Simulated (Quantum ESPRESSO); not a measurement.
Several settings converged on Pt3Ti (P4mm, 4 atoms in the cell)

```xyz
4
Lattice="3.9396 0.0000 0.0000 0.0000 3.9396 0.0000 0.0000 0.0000 3.9396" Properties=species:S:1:pos:R:3 pbc="T T T"
Ti     0.0000     0.0000     0.0500
Pt     0.0000     1.9698     1.9698
Pt     1.9698     0.0000     1.9698
Pt     1.9698     1.9698     0.0000
```

Base method: PBE, SSSP 1.1.2 efficiency (PBE) pseudopotentials (plane waves; Quantum ESPRESSO).

Base settings: ecutwfc = 50 Ry; ecutrho = 400 Ry; occupations = smearing; smearing = gaussian; degauss = 0.0073499 Ry; potentials = {Ti: ti_pbe_v1.4.uspp.F.UPF, Pt: pt_pbe_v1.4.uspp.F.UPF}; K_POINTS = automatic 3 3 3 0 0 0; conv_thr = 1e-11 Ry; mixing_beta = 0.3.

The count of work is k-points × plane waves × bands × iterations; it is no time. Core times come from one kind of shared machine, to one figure; runs under 30 s give none.

**The plane-wave cutoff**

Moved along: ecutrho.

The second cell is the first with its lattice scaled by 0.98.

The mesh stays at the base's, so the ladder's end is converged at best in this setting alone.

Only quantities that move along the ladder and can be compared are tabulated.

| ecutwfc | free energy less the last step's (meV/atom) | energy of the compressed cell less the first (meV/atom) | pressure (GPa) | largest difference of a force vector from the last step's (eV/Å) | count of work / last | core time / last (rough) |
|---|---|---|---|---|---|---|
| 17.5 Ry | 11530.70 | 103.81 | -503.13 | 0.890 | 0.057 | – |
| 22 Ry | 2118.63 | 4.89 | -134.60 | 0.213 | 0.067 | – |
| 28 Ry | 137.97 | 65.69 | -9.11 | 0.018 | 0.11 | – |
| 35 Ry | 45.50 | 62.39 | 2.70 | 0.000 | 0.18 | 0.1 |
| 45 Ry | 23.78 | 62.04 | 2.49 | 0.000 | 0.26 | 0.3 |
| 50 Ry | 20.15 | 62.24 | 2.82 | 0.000 | 0.27 | 0.3 |
| 120 Ry | 0.00 | 62.24 | 2.77 | 0.000 | 1.0 | 1 |

Coarsest ecutwfc that holds the pressure within 0.1 GPa of the last step, with all finer ones: 50 Ry, at 0.27 of the last step's count of work and about 0.3 of the last step's time; the step before is off by 0.29 GPa.

Coarsest ecutwfc that holds the free energy within 5 meV/atom: not settled: the last two steps still differ by 20 meV/atom, over half the tolerance, so the ladder does not show it.

Coarsest ecutwfc that holds the forces within 0.005 eV/Å of the last step, with all finer ones: 35 Ry, at 0.18 of the last step's count of work and about 0.1 of the last step's time; the step before is off by 0.018 eV/Å.

At the lowest cutoff the pressure lies 506 GPa under the last step's, the usual sign of Pulay stress in an incomplete plane-wave basis.

**The cutoff for other potential files**

Level: DFT, PBE, plane waves, PseudoDojo stringent norm-conserving (PBE) pseudopotentials.

In this ladder: ecutrho = default; pseudopotentials = {Ti: Ti.upf, Pt: Pt.upf}.

The second cell is the first with its lattice scaled by 0.98.

The mesh stays at the base's, so the ladder's end is converged at best in this setting alone.

Only quantities that move along the ladder and can be compared are tabulated.

```tsv
ecutwfc	free energy less the last step's (meV/atom)	energy of the compressed cell less the first (meV/atom)	pressure (GPa)	count of work / last
38 Ry	4913.98	-79.44	-147.72	0.055
59 Ry	232.52	60.08	-14.26	0.15
85 Ry	1.45	62.53	2.95	0.27
128 Ry	0.55	62.50	2.96	0.53
170 Ry	0.00	62.50	2.96	1.0
```

Coarsest ecutwfc that holds the energy of the compressed cell less the first within 0.2 meV/atom of the last step, with all finer ones: 85 Ry, at 0.27 of the last step's count of work; the step before is off by 2.4 meV/atom.

Coarsest ecutwfc that holds the free energy within 5 meV/atom of the last step, with all finer ones: 85 Ry, at 0.27 of the last step's count of work; the step before is off by 230 meV/atom.

Coarsest ecutwfc that holds the pressure within 0.5 GPa of the last step, with all finer ones: 85 Ry, at 0.27 of the last step's count of work; the step before is off by 17 GPa.

The energy difference between the two cells stays within 1 meV/atom of the last step's from 85 Ry on, the total only from 128 Ry on: much of the error is common to both cells and cancels.

At the lowest cutoff the pressure lies 151 GPa under the last step's, the usual sign of Pulay stress in an incomplete plane-wave basis.

**The relaxed cell against the cutoff**

On Pt₃Ti (Pm-3m, 4 atoms in the cell): atoms on their sites.

In this ladder: calculation = vc-relax; tprnfor = default; tstress = default. Moved along: ecutrho.

The mesh stays at the base's, so the ladder's end is converged at best in this setting alone.

Only quantities that move along the ladder and can be compared are tabulated.

```tsv
ecutwfc	relaxed volume (Å³/atom)	relaxation steps	core time / last (rough)
25 Ry	14.080	2	0.2
35 Ry	15.456	2	0.2
50 Ry	15.461	2	0.3
75 Ry	15.459	2	0.5
100 Ry	15.459	2	1
```

Coarsest ecutwfc that holds the relaxed volume within 0.015 Å³/atom of the last step, with all finer ones: 35 Ry, at about 0.2 of the last step's time; the step before is off by 1.4 Å³/atom.

At the lowest cutoff the cell relaxes to a volume 8.9 % smaller than at the highest.

On the base run: the starting cell has typed, rounded lattice constants, without a prior relaxation at this level. Its lattice was rescaled by up to half a per cent. One atom was moved a little off its site on purpose. Spin polarisation is off. Without a gap this mesh is coarse (it stands for a supercell whose shortest vector is 12 Å).
